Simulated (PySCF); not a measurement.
Gas-phase reaction: Ge₂O₂ + 2 O = 2 GeO₂

Computed with PySCF (xtb for GFN2) and rigid-rotor harmonic-oscillator thermochemistry at 1 bar. † marks an energy on the PBE0/def2-TZVP geometry and frequencies; other levels use their own. MP2 and CCSD(T) freeze the core. Open shells (unrestricted): O (multiplicity 3, electronic degeneracy 9); the rest are closed-shell singlets. GFN2 has no spin-polarisation term. Spin-orbit splitting is ignored; it lowers the true energy and changes the entropy of O. B3LYP is the form with VWN-RPA correlation. Ge: all electrons, no relativistic terms. Ge₂O₂, GeO₂: computed as isolated molecules; such fragments, hydroxides, amides, oligomers or adducts are transient or little studied in the gas. MP2 isn't extrapolated to the basis-set limit; its ΔH°(298 K) is -417.3 kJ in def2-SVP and -487.2 kJ in def2-TZVPP. CCSD(T) isn't extrapolated to the basis-set limit; its ΔH°(298 K) is -303.2 kJ in def2-SVP and -363.4 kJ in def2-TZVPP. The harmonic model lacks anharmonicity and excited electronic states, which grow with temperature; levels with a mode under 35 cm⁻¹ are left out. Warning, large T1 diagnostic: GeO₂ (CCSD(T)/def2-SVP†, CCSD(T)/def2-TZVPP†).

```
level                ΔE electronic, kJ  ΔH°(298 K), kJ  ΔS°(298 K), J/K  ΔG°(1200 K), kJ
-------------------  -----------------  --------------  ---------------  ---------------
B3LYP/def2-TZVP†                  -375            -366             -132             -201
BLYP/def2-TZVP†                   -478            -470             -132             -305
CCSD(T)/def2-SVP†                 -311            -303             -132             -138
CCSD(T)/def2-TZVPP†               -372            -363             -132             -198
GFN2-xTB                         -1181           -1172             -135            -1002
M06-2X/def2-TZVP†                 -339            -331             -132             -166
MP2/def2-TZVPP†                   -495            -487             -132             -322
PBE/def2-SVP                      -477            -469             -133             -303
PBE/def2-TZVP†                    -505            -497             -132             -332
PBE0/def2-TZVP                    -359            -351             -132             -186
LDA/def2-TZVP†                    -628            -620             -132             -455
```
ΔH° is lowest at GFN2-xTB and highest at CCSD(T)/def2-SVP†. No reference value is set beside these.
